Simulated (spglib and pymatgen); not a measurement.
```cif
data_Li12Mg6
_chemical_formula_sum 'Li12 Mg6'
_space_group_name_H-M_alt 'R32 :H'
_space_group_IT_number 155
_space_group_name_Hall 'R 3 2"'
_cell_length_a 5.29896
_cell_length_b 5.29896
_cell_length_c 15.23081
_cell_angle_alpha 90.000
_cell_angle_beta 90.000
_cell_angle_gamma 120.000
loop_
_atom_site_label
_atom_site_type_symbol
_atom_site_symmetry_multiplicity
_atom_site_Wyckoff_symbol
_atom_site_fract_x
_atom_site_fract_y
_atom_site_fract_z
_atom_site_occupancy
Li1 Li 9 d 0.33199 0.33199 0.00000 1
Li2 Li 3 b 0.00000 0.00000 0.50000 1
Mg1 Mg 6 c 0.00000 0.00000 0.16712 1
```

Q: What layers does a cut along (001) meet, and what is the surface unit cell?

A: Surface mesh 5.299 Å × 5.299 Å, angle 120.0°, area 24.32 Å². The stacking repeats (up to a lateral shift) every 5.077 Å. Layers (atoms within 0.1 Å grouped), per mesh:

| layer | height (Å) | atoms | gap to next (Å) |
|---|---|---|---|
| 1 | 0.00 | Li3 | 2.54 |
| 2 | 2.54 | Mg2 Li | 2.54 |

Structure: Materials Project mp-976885, relaxed with DFT. Worked out with spglib and pymatgen to 0.01 Å.
